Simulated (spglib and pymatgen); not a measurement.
An unreduced description of a crystal follows.

```xyz
15
Lattice="-5.7713 -5.7051 4.4985 3.8452 5.0106 1.7188 -8.7599 -0.8262 -2.8061" Properties=species:S:1:pos:R:3 pbc="T T T"
Ca    -4.4508    -2.2811     2.8027
Mo    -2.5293     3.8266     0.0310
Mo    -7.7562    -2.5776     0.1664
Mo    -5.5158     1.5008    -0.0113
Mo    -9.9053    -2.8107     2.6329
Mo    -8.9987    -0.8451    -1.4901
Mo    -2.8915     1.1619    -0.2090
S      2.2040     3.9221     1.2364
S     -7.4971    -0.1348     0.3082
S     -1.4892     2.2316     1.5894
S    -13.4165    -5.4832     1.3386
S     -7.4147    -3.1868     2.6594
S     -4.2450     0.0949     1.4608
S    -10.2468    -2.2015     0.1399
S    -10.1645    -5.2535     2.4912
```

Reduce this cell to its standard setting and name the space group.

Trigonal, point group -3, Pearson symbol hR15; the primitive cell holds 15 atoms. Sites, in one of the equivalent choices of origin:

Space group R-3, hexagonal axes (No. 148); a = 9.2354 Å, b = 9.2354 Å, c = 11.3903 Å, α = 90.00°, β = 90.00°, γ = 120.00°

| atom | site | symmetry | x | y | z |
|---|---|---|---|---|---|
| Ca | 3a | -3. | 0.0000 | 0.0000 | 0.0000 |
| Mo | 18f | 1 | 0.1575 | 0.1732 | 0.4024 |
| S | 6c | 3. | 0.0000 | 0.0000 | 0.2402 |
| S | 18f | 1 | 0.0441 | 0.3400 | 0.0824 |

The structure is the DFT-relaxed one (GGA, GGA+U or r2SCAN) of Materials Project entry mp-8530. By spglib and pymatgen, symprec 0.01 Å.
